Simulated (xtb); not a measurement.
Sn(H)(Me)(NH2)2 (CH8N2Sn), SMILES [CH3][SnH]([NH2])[NH2]. All values are semi-empirical tight-binding results from xtb (GFN2-xTB unless named), good for trends rather than for accurate numbers. Geometry optimised at GFN2-xTB. The structure was generated by enumeration; whether it is a known compound was not checked. One conformer was computed; it need not be the lowest.

A frequency run showed that this geometry is not a minimum.

For metal compounds this method's bond lengths and energies can be far off.

The orbital gap is 4.23 eV.
